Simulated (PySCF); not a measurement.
Gas-phase reaction: 2 InH + 2 C2H6 ⇌ 2 InH3 + C4H8 (isobutene)

Method: PySCF energies (xtb for GFN2) plus ideal-gas RRHO corrections (1 bar). † marks an energy on the PBE0/def2-TZVP geometry and frequencies; other levels use their own. MP2 freezes the core. All species are closed-shell singlets. B3LYP is the form with VWN-RPA correlation. In: scalar-relativistic def2 core potential, no spin-orbit coupling. InH, InH3: computed as isolated molecules; such fragments, hydroxides, amides, oligomers or adducts are transient or little studied in the gas. MP2 isn't extrapolated to the basis-set limit; its ΔH°(298 K) is 130.2 kJ in def2-SVP and 148.9 kJ in def2-TZVPP. The harmonic model lacks anharmonicity and excited electronic states, which grow with temperature; levels with a mode under 35 cm⁻¹ are left out. Internal rotation in C2H6, C4H8 (isobutene) is treated as a harmonic vibration of one conformer, which makes the entropy rough.

ΔH° and ΔS° at 298 K: B3LYP/def2-TZVP† 181 kJ, -123 J/K; GFN2-xTB 286 kJ, -117 J/K; MP2/def2-SVP† 130 kJ, -123 J/K.

Task: With the heat capacities included, give log10 K (1 bar) at 600, 1000, 1200, 1600, 2000 K from B3LYP/def2-TZVP†, GFN2-xTB, MP2/def2-SVP†.

Result: 
```
T (K)  B3LYP/def2-TZVP†  GFN2-xTB  MP2/def2-SVP†
-----  ----------------  --------  -------------
600               -22.0     -30.7          -17.5
1000              -15.2     -20.3          -12.6
1200              -13.5     -17.6          -11.2
1600              -11.2     -14.1           -9.5
2000               -9.8     -12.0           -8.5
```
